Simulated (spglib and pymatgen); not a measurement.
This cell was written in a non-standard basis with a shifted origin.

```
CuH12(IN)4
1.0
   -5.76136    -3.63861    -6.08740
   -5.90568    -4.47219     1.40499
   -4.85818     3.93869     2.24371
Cu H I N
1 12 4 4
Direct
  0.27471   0.80947   0.55122
  0.48448   0.90141   0.36337
  0.28186   0.15375   0.35752
  0.06494   0.71753   0.73907
  0.92328   0.15375   0.35752
  0.29319   0.02807   0.18449
  0.03763   0.02807   0.18449
  0.57642   0.71753   0.73907
  0.62614   0.46519   0.74492
  0.97300   0.90141   0.36337
  0.25623   0.59087   0.91795
  0.51179   0.59087   0.91795
  0.26756   0.46519   0.74492
  0.06862   0.22165   0.76623
  0.68613   0.98663   0.83226
  0.48080   0.39729   0.33621
  0.86329   0.63231   0.27018
  0.20781   0.62647   0.76113
  0.02481   0.99247   0.34131
  0.34161   0.99247   0.34131
  0.52461   0.62647   0.76113
```

Problem. Determine the space group and list the independent atoms.

Solution. Monoclinic, point group 2/m, Pearson symbol mS42; the primitive cell holds 21 atoms. Sites, in one of the equivalent choices of origin:

Space group C2/m (No. 12); a = 11.9965 Å, b = 9.1372 Å, c = 6.6445 Å, α = γ = 90.00°, β = 110.92°

| atom | site | symmetry | x | y | z |
|---|---|---|---|---|---|
| Cu | 2b | 2/m | 0.0000 | 0.5000 | 0.0000 |
| H | 8j | 1 | 0.1093 | 0.3722 | 0.3667 |
| H | 8j | 1 | 0.1721 | 0.3207 | 0.1937 |
| H | 8j | 1 | 0.0460 | 0.2443 | 0.1878 |
| I | 4i | m | 0.0886 | 0.0000 | 0.7190 |
| I | 4i | m | 0.2939 | 0.0000 | 0.2150 |
| N | 8j | 1 | 0.0915 | 0.3416 | 0.2099 |

The structure is the DFT-relaxed one (GGA, GGA+U or r2SCAN) of Materials Project entry mp-634716. (spglib and pymatgen; tolerance 0.01 Å.)
